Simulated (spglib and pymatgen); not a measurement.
```cif
data_GaMn6Sn5Zr
_chemical_formula_sum 'Zr1 Mn6 Ga1 Sn5'
_space_group_name_H-M_alt 'P-6m2'
_space_group_IT_number 187
_space_group_name_Hall 'P -6 2'
_cell_length_a 5.35205
_cell_length_b 5.35205
_cell_length_c 8.90592
_cell_angle_alpha 90.000
_cell_angle_beta 90.000
_cell_angle_gamma 120.000
loop_
_atom_site_label
_atom_site_type_symbol
_atom_site_symmetry_multiplicity
_atom_site_Wyckoff_symbol
_atom_site_fract_x
_atom_site_fract_y
_atom_site_fract_z
_atom_site_occupancy
Zr1 Zr 1 b 0.00000 0.00000 0.50000 1
Mn1 Mn 6 n 0.50309 0.00618 0.25767 1
Ga1 Ga 1 f 0.66667 0.33333 0.50000 1
Sn1 Sn 2 g 0.00000 0.00000 0.17268 1
Sn2 Sn 1 c 0.33333 0.66667 0.00000 1
Sn3 Sn 1 e 0.66667 0.33333 0.00000 1
Sn4 Sn 1 d 0.33333 0.66667 0.50000 1
```

### Question
Decompose the zone-centre vibrations into irreducible representations and say which are IR or Raman active.

### Answer
Point group -6m2, 13 atoms in the primitive cell, 39 modes. Γ = 3A1' + A2' + 9E' + A1'' + 8A2'' + 4E''. Acoustic: E' + A2''. IR active: 8E' + 7A2''. Raman active: 3A1' + 8E' + 4E''. Silent: A2' + A1''. (Labels as in phonopy's character tables, standard setting.)

The structure is the DFT-relaxed one (GGA, GGA+U or r2SCAN) of Materials Project entry mp-1215316. (spglib and pymatgen; tolerance 0.01 Å.)
